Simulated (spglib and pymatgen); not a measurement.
TbSBr: a form to analyse

```cif
data_Br4S4Tb4
_chemical_formula_sum 'Tb4 S4 Br4'
_space_group_name_H-M_alt 'P21/c'
_space_group_IT_number 14
_space_group_name_Hall '-P 2ybc'
_cell_length_a 6.79978
_cell_length_b 6.88842
_cell_length_c 6.81140
_cell_angle_alpha 90.000
_cell_angle_beta 99.596
_cell_angle_gamma 90.000
loop_
_atom_site_label
_atom_site_type_symbol
_atom_site_symmetry_multiplicity
_atom_site_Wyckoff_symbol
_atom_site_fract_x
_atom_site_fract_y
_atom_site_fract_z
_atom_site_occupancy
Tb1 Tb 4 e 0.32111 0.03640 0.20846 1
S1 S 4 e 0.55534 0.26046 0.00795 1
Br1 Br 4 e 0.08012 0.37615 0.29485 1
```

**Question.** Compute the powder pattern for Cu Kα radiation (λ = 1.54184 Å).

**Answer.** Simulated powder pattern, Cu Kα, λ = 1.54184 Å (kinematic, ideal powder, no thermal factors, no anomalous dispersion; the 30 strongest lines at most, above 1 %, up to 2θ = 90°):

```
2θ (°)  I/Imax (%)             hkl
------  ----------  --------------
18.45           30           (011)
18.47           24           (110)
21.42           82        (-1 1 1)
24.03           63           (111)
25.87           27           (020)
26.54           65           (002)
30.64          100        (-2 1 1)
31.15           47        (-1 2 1)
33.05           12           (121)
34.36           23           (112)
34.39           47           (211)
37.40           44           (022)
37.44           23           (220)
38.23           36        (-1 2 2)
38.25           13        (-2 2 1)
40.36           15           (300)
41.09           20           (202)
41.57           22           (130)
42.46           36  (013)+(-1 1 3)
43.07           12        (-1 3 1)
44.52           30           (131)
44.81           25        (-3 0 2)
46.78           25        (-2 1 3)
46.83           16           (311)
48.50           17  (-1 2 3)+(023)
48.56           22  (320)+(-3 2 1)
51.31           14           (132)
55.06           11           (140)
61.02           12           (133)
71.57           11           (015)
```

Coordinates from mp-1208299 of the Materials Project (computed, not measured). By spglib and pymatgen, symprec 0.01 Å.
